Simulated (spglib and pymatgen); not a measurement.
A powder of PrSi2Ni9 is tetragonal.

Simulated powder pattern, Cu Kα1, λ = 1.54056 Å (kinematic, ideal powder, no thermal factors, no anomalous dispersion; the 18 strongest lines at most, above 1 %, up to 2θ = 90°):

| 2θ (°) | I/Imax (%) |
|---|---|
| 25.83 | 17 |
| 31.09 | 19 |
| 31.80 | 16 |
| 36.26 | 24 |
| 40.85 | 13 |
| 41.39 | 77 |
| 41.41 | 100 |
| 45.10 | 26 |
| 47.54 | 19 |
| 48.97 | 39 |
| 51.31 | 20 |
| 56.22 | 9.4 |
| 62.83 | 13 |
| 63.24 | 13 |
| 69.10 | 8.3 |
| 75.50 | 25 |
| 85.71 | 9.4 |
| 89.95 | 13 |

Q: Assign Miller indices and find the cell.

A: Centring I, a = b = 9.7480 Å, c = 6.1585 Å, α = β = γ = 90.00°. Lines: 25.83° (220), 31.09° (301), 31.80° (112), 36.26° (321), 40.85° (411), 41.39° (420), 41.41° (312), 45.10° (103), 47.54° (402), 48.97° (501)+(431), 51.31° (422), 56.22° (323), 62.83° (541), 63.24° (532), 69.10° (701), 75.50° (552)+(712), 85.71° (534), 89.95° (840). The structure behind the pattern has space group I4₁/amd, origin choice 1 (No. 141); the lines alone need not fix it.

Structure: Materials Project mp-1190679, relaxed with DFT. (spglib and pymatgen; tolerance 0.01 Å.)
